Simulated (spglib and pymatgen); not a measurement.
Sm(BO$_{2}$)$_{3}$: one structure

```
CELL_PARAMETERS angstrom
      4.85565    -4.02768     0.00000
      4.85565     4.02768     0.00000
     -3.70620     0.00000     5.05917
ATOMIC_POSITIONS crystal
  Sm 0.19963 0.80037 0.75000
  Sm 0.80037 0.19963 0.25000
  B  0.65988 0.78994 0.58705
  B  0.34012 0.21006 0.41295
  B  0.21006 0.34012 0.91295
  B  0.78994 0.65988 0.08705
  B  0.77951 0.22049 0.75000
  B  0.22049 0.77951 0.25000
  O  0.78440 0.00522 0.79083
  O  0.21560 0.99478 0.20917
  O  0.99478 0.21560 0.70917
  O  0.00522 0.78440 0.29083
  O  0.58545 0.21141 0.50538
  O  0.41455 0.78859 0.49462
  O  0.78859 0.41455 0.99462
  O  0.21141 0.58545 0.00538
  O  0.60900 0.79136 0.00426
  O  0.39100 0.20864 0.99574
  O  0.20864 0.39100 0.49574
  O  0.79136 0.60900 0.50426
```

Compute the reciprocal basis b1, b2, b3 (a_i·b_j = 2π δ_ij).

rows in 1/Å:
```
 0.6470  -0.7800   0.4740
 0.6470   0.7800   0.4740
 0.0000   0.0000   1.2419
```

Zone volume 1.254 Å⁻³.

How many irreducible k-points remain of a Γ-centred 8×8×10 mesh, with time reversal?

186 of 640.

Structure: Materials Project mp-11709, relaxed with DFT. Worked out with spglib and pymatgen to 0.01 Å.
